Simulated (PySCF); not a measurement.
Gas-phase reaction: 3 SiO + 3 H2O + c-Si3H6 ⇌ 2 (H2SiO)3

Energies from PySCF, thermal terms from the rigid-rotor harmonic-oscillator model, ideal gas at 1 bar. † marks an energy on the PBE0/def2-TZVP geometry and frequencies; other levels use their own. MP2 freezes the core. All species are closed-shell singlets. c-Si3H6, (H2SiO)3: computed as isolated molecules; such fragments, hydroxides, amides, oligomers or adducts are transient or little studied in the gas. MP2 isn't extrapolated to the basis-set limit.

M06-2X/def2-TZVP† gives ΔH°(298 K) = -1772 kJ.

Question: What do PBE/def2-SVP, MP2/def2-TZVPP†, ωB97M-V/def2-TZVP† give?

Answer: PBE/def2-SVP: -1472 kJ; MP2/def2-TZVPP†: -1672 kJ; ωB97M-V/def2-TZVP†: -1678 kJ. For scale, ΔH°(298 K) is -1772 kJ at this level, -1678 kJ at ωB97M-V/def2-TZVP†, and runs from -2076 to -1447 kJ over the 18 levels computed.
